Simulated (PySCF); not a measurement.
Gas-phase reaction: 2 B + 6 H → B2H6

Method: PySCF energies plus ideal-gas RRHO corrections (1 bar). † marks an energy on the PBE0/def2-TZVP geometry and frequencies; other levels use their own. CCSD(T) freezes the core. 6-31G* has spherical d functions here. Open shells (unrestricted): B (multiplicity 2), H (multiplicity 2); the rest are closed-shell singlets. Spin-orbit splitting is ignored; it lowers the true energy and changes the entropy of B. B3LYP is the form with VWN-RPA correlation. CCSD(T) isn't extrapolated to the basis-set limit.

```tsv
level	ΔH°(298 K), kJ
B3LYP/6-31G*	-2438
CCSD(T)/def2-SVP†	___
HF/def2-TZVP†	-1897
M06-2X/def2-TZVP†	-2420
PBE/def2-SVP	___
PBE0/def2-QZVP†	-2415
PBE0/def2-SVP†	-2420
r2SCAN/def2-TZVP†	___
ωB97M-V/def2-TZVP†	-2425
ωB97X-V/def2-TZVP†	___
```

**Question.** Complete the blanks.

**Answer.** 
- CCSD(T)/def2-SVP†, ΔH°(298 K), kJ: -2313
- PBE/def2-SVP, ΔH°(298 K), kJ: -2424
- r2SCAN/def2-TZVP†, ΔH°(298 K), kJ: -2436
- ωB97X-V/def2-TZVP†, ΔH°(298 K), kJ: -2418
